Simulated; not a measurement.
The program is run on CoAg₂SnTe₄ (P1, 8 atoms in the cell), and the run fails. The aim is a self-consistent single point with DFT, PBE, plane waves, default PAW files.

Cell that was meant: a = 7.7554 Å, b = 7.7554 Å, c = 7.7554 Å, α = 131.19°, β = 131.19°, γ = 71.50°.

Part of the input:

Input for the program:
```yaml
    - [3.204142, -3.204142, 6.293851]
    - [3.204142, 3.204142, -6.293851]
  atoms:
    - { symbol: Ag, position_ang: [0.250086, 0.751099, 0.499877] }
    - { symbol: Ag, position_ang: [0.752419, 0.252778, 0.504295] }
    - { symbol: Co, position_ang: [-0.000458, -0.000811, -0.002310], spin: 3.0 }
    - { symbol: Te, position_ang: [0.378140, 0.890322, 0.003902] }
    - { symbol: Te, position_ang: [0.111892, 0.111277, 0.487780] }
    - { symbol: Te, position_ang: [0.621616, 0.624160, 0.508228] }
    - { symbol: Te, position_ang: [0.881918, 0.373625, -0.005948] }
    - { symbol: Sn, position_ang: [0.504386, 0.497542, 0.004185] }
kpoints:
  mp_grid:
    grid: [2, 2, 3]
```

The program printed (abridged):

```
WARN basis.ecutwfc = 420 eV, the default
WARN dft: RAYON_NUM_THREADS=1 ignored (pool sized by the plan → 1); use --threads N
Pseudopotentials: kind: paw
Pseudopotential: Ag, paw, valence charge 19
Pseudopotential: Co, paw, valence charge 17
Pseudopotential: Te, paw, valence charge 16
Pseudopotential: Sn, paw, valence charge 14
Error: SCF: the overlap matrix is not positive definite, so this SCF or pass stopped before solving anything: energies and bands computed with it would not be physical. With PAW pseudopotential files every eigenvalue of that matrix must be above 0; at 8 of 8 k-points the lowest is not, and the worst, at k-point 7 (counted from zero), is -1.6e-1 (as computed, with no allowance for rounding). The cause is the files, the structure or the cutoff, not the eigensolver. Where the projector spheres of two atoms overlap (a projector without an augmentation charge has none), move the closest atoms apart or use files with smaller projector spheres; norm-conserving files [...]
```

**Question.** Read the log: what does the program object to, and what is the fix?

**Answer.** The fault is this: fractional positions typed under position_ang; here the program stops on it instead of giving results. To fix it, make label and numbers agree, by changing either. The program stopped before any SCF iteration.

An input that runs soundly differs in these lines (not the only fix; some lines may just follow from the change or write a value another way):
```diff
-    - { symbol: Ag, position_ang: [0.250086, 0.751099, 0.499877] }
-    - { symbol: Ag, position_ang: [0.752419, 0.252778, 0.504295] }
-    - { symbol: Co, position_ang: [-0.000458, -0.000811, -0.002310], spin: 3.0 }
-    - { symbol: Te, position_ang: [0.378140, 0.890322, 0.003902] }
-    - { symbol: Te, position_ang: [0.111892, 0.111277, 0.487780] }
-    - { symbol: Te, position_ang: [0.621616, 0.624160, 0.508228] }
-    - { symbol: Te, position_ang: [0.881918, 0.373625, -0.005948] }
-    - { symbol: Sn, position_ang: [0.504386, 0.497542, 0.004185] }
+    - { symbol: Ag, position: [0.250086, 0.751099, 0.499874] }
+    - { symbol: Ag, position: [0.752418, 0.252781, 0.504295] }
+    - { symbol: Co, position: [-0.000454, -0.000812, -0.002313], spin: 3.0 }
+    - { symbol: Te, position: [0.378141, 0.890324, 0.003894] }
+    - { symbol: Te, position: [0.111893, 0.111277, 0.487780] }
+    - { symbol: Te, position: [0.621616, 0.624158, 0.508234] }
+    - { symbol: Te, position: [0.881918, 0.373628, -0.005950] }
+    - { symbol: Sn, position: [0.504383, 0.497544, 0.004186] }
```

With that input, the run converged in 20 iterations: free energy E − TS (on the zero of these files) -54251.1738 eV; Fermi level (on the code's own zero) 7.80 eV; pressure 0.07 GPa; largest force (vector length) 1.146 eV/Å; size of the cell's spin moment 2.57 μB (DFT, PBE, plane waves, default PAW files).

On the sound input: the starting cell was generated: these elements placed on a structure prototype, without a prior relaxation; it need not be a known phase or ordering of this composition. Its atoms were displaced at random. With one magnetic atom in the cell only a parallel order is possible. Forces in this geometry exceed 1 eV/Å. The program's pressure includes its estimate of the finite-basis (Pulay) stress. Without a gap this mesh is coarse (it stands for a supercell whose shortest vector is 15 Å).
